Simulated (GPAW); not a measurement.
Computed results, one entry a study.

```json
{"subject": "A GW chain in GPAW: SnH2C (chair-type functionalised monolayer)", "lattice_ang": [[3.5246, -0.0, 0.0], [-1.7623, 3.0524, 0.0], [0.0, 0.0, 14.4]], "atoms": [["C", 0.3333, 0.6667, 0.5447], ["Sn", 0.6667, 0.3333, 0.4989], ["H", 0.3333, 0.6667, 0.6214], ["H", 0.6667, 0.3333, 0.3795]], "method": "DFT, LDA, plane waves, PAW (and 1 further level or step)", "program": "GPAW 26.7.0", "settings_of_one_run": "cutoff 700 eV, GPAW PAW setups 1.2.1 data release, 9×9×1 k-mesh", "cost": "5 runs, 11 min in all on 4 MPI ranks of Arm Neoverse N1, shared host (the runs of this entry)", "notes": "Values taken over the cell’s volume include its vacuum. The start is a generated structure, not a measured one. Limits: no spin-orbit coupling. Bands and cutoff are finite, so the gap is not at the basis limit. The miss can reach some tenths of an eV and take either sign; the mesh is an error of its own.", "results": {"lda_gap": "2.44 eV, direct", "g0w0_gap_on_the_mesh": "4.06 eV", "gw_settings": "9×9×1 mesh, 116 bands, screening to 48 eV, full frequency, Hilbert transform", "known_limits": "not at the basis limit; no spin-orbit coupling"}}
```

[Paths, hosts, dates, memory and timing lines, banners, echoed tables and standing remarks are left out of the program output.]

[Logs are printed without paths, hosts, clocks, repeated set-up lines and the standing remarks that a program may print on its own settings, such as how far it seeks lower states.]

[Runs of the session that timed out or met a known fault of the program may be left out.]

[Hosts, paths, dates, database ids (printed as entryN), source tags and the programs' standing remarks are cut or masked in the printed files.]
